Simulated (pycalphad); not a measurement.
**Phase fractions of Sn-92.46Zn (wt.%)**

Source of the numbers: pycalphad with the COST 507 light-alloy database (1999); pressure 1 atm. These are 1990s assessments: newer ones move some temperatures and phases. Phase fractions are per mole of atoms.

```
T (°C)  LIQUID  HCP_ZN  BCT_A5
------  ------  ------  ------
407      1.000       -       -
367      0.150   0.850       -
327      0.077   0.923       -
287      0.062   0.938       -
247      0.055   0.945       -
207      0.050   0.950       -
167          -   0.957   0.043
127          -   0.957   0.043
87           -   0.957   0.043
47           -   0.957   0.043
```

HCP_ZN is hcp (Zn); BCT_A5 is bct (Sn).
